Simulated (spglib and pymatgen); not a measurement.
Pb3O4 in Pbam

Space group Pbam (No. 55); a = 6.898 Å, b = 9.954 Å, c = 3.454 Å, α = β = γ = 90.00°

| atom | site | symmetry | x | y | z |
|---|---|---|---|---|---|
| Pb | 4g | ..m | 0.4998 | 0.3107 | 0.0000 |
| Pb | 2d | ..2/m | 0.0000 | 0.5000 | 0.5000 |
| O | 4g | ..m | 0.1591 | 0.4091 | 0.0000 |
| O | 4h | ..m | 0.3515 | 0.1918 | 0.5000 |

**Question.** Generate every atomic position in the conventional cell.

**Answer.** 14 atoms, in fractional coordinates:

| atom | x | y | z |
|---|---|---|---|
| Pb | 0.0002 | 0.8107 | 0.0000 |
| Pb | 0.4998 | 0.3107 | 0.0000 |
| Pb | 0.5002 | 0.6893 | 0.0000 |
| Pb | 0.9998 | 0.1893 | 0.0000 |
| Pb | 0.0000 | 0.5000 | 0.5000 |
| Pb | 0.5000 | 0.0000 | 0.5000 |
| O | 0.1591 | 0.4091 | 0.0000 |
| O | 0.3409 | 0.9091 | 0.0000 |
| O | 0.6591 | 0.0909 | 0.0000 |
| O | 0.8409 | 0.5909 | 0.0000 |
| O | 0.1485 | 0.6918 | 0.5000 |
| O | 0.3515 | 0.1918 | 0.5000 |
| O | 0.6485 | 0.8082 | 0.5000 |
| O | 0.8515 | 0.3082 | 0.5000 |

Coordinates from mp-636813 of the Materials Project (computed, not measured). Analysis: spglib and pymatgen, 0.01 Å.
